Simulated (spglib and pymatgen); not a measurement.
## MnCoN₂ in R3m

Space group R3m, hexagonal axes (No. 160); a = b = 2.995 Å, c = 14.586 Å, α = β = 90.00°, γ = 120.00°

```json
[
 {"atom": "Mn", "site": "3a", "symmetry": "3m", "x": "0.0000", "y": "0.0000", "z": "0.1864"},
 {"atom": "Co", "site": "3a", "symmetry": "3m", "x": "0.0000", "y": "0.0000", "z": "0.6907"},
 {"atom": "N", "site": "3a", "symmetry": "3m", "x": "0.0000", "y": "0.0000", "z": "0.0662"},
 {"atom": "N", "site": "3a", "symmetry": "3m", "x": "0.0000", "y": "0.0000", "z": "0.5612"}
]
```

Question: Expand the sites to the full conventional cell.

Answer: 12 atoms, in fractional coordinates:

```json
[
 {"atom": "Mn", "x": "0.0000", "y": "0.0000", "z": "0.1864"},
 {"atom": "Mn", "x": "0.3333", "y": "0.6667", "z": "0.8531"},
 {"atom": "Mn", "x": "0.6667", "y": "0.3333", "z": "0.5197"},
 {"atom": "Co", "x": "0.0000", "y": "0.0000", "z": "0.6907"},
 {"atom": "Co", "x": "0.3333", "y": "0.6667", "z": "0.3574"},
 {"atom": "Co", "x": "0.6667", "y": "0.3333", "z": "0.0240"},
 {"atom": "N", "x": "0.0000", "y": "0.0000", "z": "0.0662"},
 {"atom": "N", "x": "0.3333", "y": "0.6667", "z": "0.7329"},
 {"atom": "N", "x": "0.6667", "y": "0.3333", "z": "0.3995"},
 {"atom": "N", "x": "0.0000", "y": "0.0000", "z": "0.5612"},
 {"atom": "N", "x": "0.3333", "y": "0.6667", "z": "0.2279"},
 {"atom": "N", "x": "0.6667", "y": "0.3333", "z": "0.8945"}
]
```

The structure is the DFT-relaxed one (GGA, GGA+U or r2SCAN) of Materials Project entry mp-1029367. Worked out with spglib and pymatgen to 0.01 Å.
